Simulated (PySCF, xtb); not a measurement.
C4H4OSi, SMILES O[SiH](C#C)C#C. Other conformers were not sampled.

Harmonic wavenumbers (cm⁻¹) from GFN2-xTB (xtb) at its own minimum, in rising order: 81, 135, 136, 207, 249, 304, 306, 332, 601, 603, 651, 672, 682, 682, 689, 719, 797, 894, 2212, 2215, 2305, 3352, 3353, 3685.

What does PySCF 2.14.0 with PBE-D3(BJ)/def2-SVP give at its own minimum? (The exact figures need the calculation; the answer reports its results.)

90, 131, 141, 213, 241, 347, 374, 403, 582, 651, 695, 696, 708, 708, 773, 787, 858, 895, 2085, 2085, 2230, 3389, 3389, 3760. Paired by order, the mean absolute difference is 46 cm⁻¹ and the zero-point energies are 37.0 and 37.5 kcal/mol.
